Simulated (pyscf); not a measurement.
## I–SiH₂–I (SMILES I[SiH2]I), singlet

Gas-phase minimum from PySCF at ωB97X-D3(BJ)/def2-SVP, one conformer. 

```xyz
5

I      0.3384     1.5634    -0.9366
Si     0.7485    -0.5685     0.1290
I      0.7283    -0.3369     2.5362
H     -0.3262    -1.5094    -0.2649
H      2.0836    -1.0569    -0.2885
```
Charge 0, spin multiplicity 1.

Bonded distances (Å): I1–Si2 2.418, Si2–I3 2.418, Si2–H4 1.482, Si2–H5 1.482. Bond angles (°): I1–Si2–I3 110.7, I1–Si2–H4 108.6, I1–Si2–H5 108.6, I3–Si2–H4 108.6, I3–Si2–H5 108.6, H4–Si2–H5 111.7.

Properties at ωB97X-D3(BJ)/def2-SVP:

| Item | Value |
|---|---|
| Harmonic wavenumbers, unscaled | 87, 355, 431, 515, 679, 823, 939, 2291, 2305 cm⁻¹ |
| Zero-point energy | 12.0 kcal/mol |
| Rotational symmetry number | 2 |
| Entropy of this conformer at 298 K and 1 atm, rigid rotor and harmonic oscillator, modes under 100 cm⁻¹ raised to 100 | 324.8 J/(mol K) |
| Dipole moment | 1.01 D |

Single-point totals, which compare only within one level (frozen core for MP2 and CC):

```csv
level,total energy (hartree)
ωB97X-D3(BJ)/def2-TZVP,-886.40870
PBE/def2-TZVP,-886.01736
r²SCAN/def2-TZVP,-886.40166
B3LYP-D3(BJ)/def2-TZVP,-886.41868
PBE0-D3(BJ)/def2-TZVP,-886.10673
M06-2X/def2-TZVP,-886.01888
ωB97M-D3(BJ)/def2-TZVP,-886.39460
HF/def2-TZVPP,-883.50965
MP2/def2-TZVPP,-884.62520
CCSD/def2-TZVPP,-884.58093
CCSD(T)/def2-TZVPP,-884.60690
```

The CCSD(T) − MP2 part came from the unnamed code, without density fitting, on the same reference. The frozen core leaves the outer d or s,p core shells of the metals and heavy elements correlated in the MP2 and CC values, and def2-TZVPP describes them poorly, so these totals are far from the basis limit. Elements past Kr carry the def2 core potentials, without spin-orbit coupling.
